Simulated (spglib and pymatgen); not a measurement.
**GdInPt2 in P6₃/mmc**

```cif
data_Gd2In2Pt4
_chemical_formula_sum 'Gd2 In2 Pt4'
_space_group_name_H-M_alt 'P63/mmc'
_space_group_IT_number 194
_space_group_name_Hall '-P 6c 2c'
_cell_length_a 4.57076
_cell_length_b 4.57076
_cell_length_c 9.08078
_cell_angle_alpha 90.000
_cell_angle_beta 90.000
_cell_angle_gamma 120.000
loop_
_atom_site_label
_atom_site_type_symbol
_atom_site_symmetry_multiplicity
_atom_site_Wyckoff_symbol
_atom_site_fract_x
_atom_site_fract_y
_atom_site_fract_z
_atom_site_occupancy
Gd1 Gd 2 c 0.33333 0.66667 0.25000 1
In1 In 2 a 0.00000 0.00000 0.00000 1
Pt1 Pt 4 f 0.66667 0.33333 0.08999 1
```

Q: Decompose the zone-centre vibrations into irreducible representations and say which are IR or Raman active.

A: Point group 6/mmm, 8 atoms in the primitive cell, 24 modes. Γ = A1g + 2B1g + E1g + 2E2g + 3A2u + 2B2u + 3E1u + 2E2u. Acoustic: A2u + E1u. IR active: 2A2u + 2E1u. Raman active: A1g + E1g + 2E2g. Silent: 2B1g + 2B2u + 2E2u. (Labels as in phonopy's character tables, standard setting.)

Structure: Materials Project mp-22656, relaxed with DFT. Worked out with spglib and pymatgen to 0.01 Å.
